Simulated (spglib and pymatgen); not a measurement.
Al2SiO5 in Pnnm

Space group Pnnm (No. 58); a = 7.7836 Å, b = 7.8872 Å, c = 5.5541 Å, α = β = γ = 90.00°

| atom | site | symmetry | x | y | z |
|---|---|---|---|---|---|
| Al | 4e | ..2 | 0.0000 | 0.0000 | 0.2421 |
| Al | 4g | ..m | 0.1299 | 0.6384 | 0.0000 |
| Si | 4g | ..m | 0.2458 | 0.2513 | 0.0000 |
| O | 8h | 1 | 0.2294 | 0.1329 | 0.2399 |
| O | 4g | ..m | 0.1027 | 0.4001 | 0.0000 |
| O | 4g | ..m | 0.0771 | 0.8626 | 0.0000 |
| O | 4g | ..m | 0.4247 | 0.3622 | 0.0000 |

All O atoms are moved by 0.15 Å along [100], the rest is kept.

Problem. Give the symmetry of the changed crystal and its independent sites.

Solution. Orthorhombic, point group mm2 (order 4, from 8), Pearson symbol oP32. Geometry alone; nothing is said of energy. Sites in one of the equivalent settings:

Space group Pmn2₁ (No. 31); a = 5.5541 Å, b = 7.8872 Å, c = 7.7836 Å, α = 90.00°, β = 90.00°, γ = 90.00°

```tsv
atom	site	symmetry	x	y	z
Al	4b	1	0.2421	0.7500	0.0000
Al	2a	m..	0.0000	0.1116	0.1299
Al	2a	m..	0.0000	0.3884	0.8701
Si	2a	m..	0.0000	0.4987	0.2458
Si	2a	m..	0.0000	0.0013	0.7542
O	4b	1	0.2399	0.6171	0.2487
O	4b	1	0.2601	0.1171	0.2899
O	2a	m..	0.0000	0.1501	0.9166
O	2a	m..	0.0000	0.3499	0.1220
O	2a	m..	0.5000	0.3874	0.4421
O	2a	m..	0.0000	0.8874	0.0964
O	2a	m..	0.0000	0.3878	0.4439
O	2a	m..	0.0000	0.1122	0.5946
```

The structure is the DFT-relaxed one (GGA, GGA+U or r2SCAN) of Materials Project entry mp-4753. (spglib and pymatgen; tolerance 0.01 Å.)
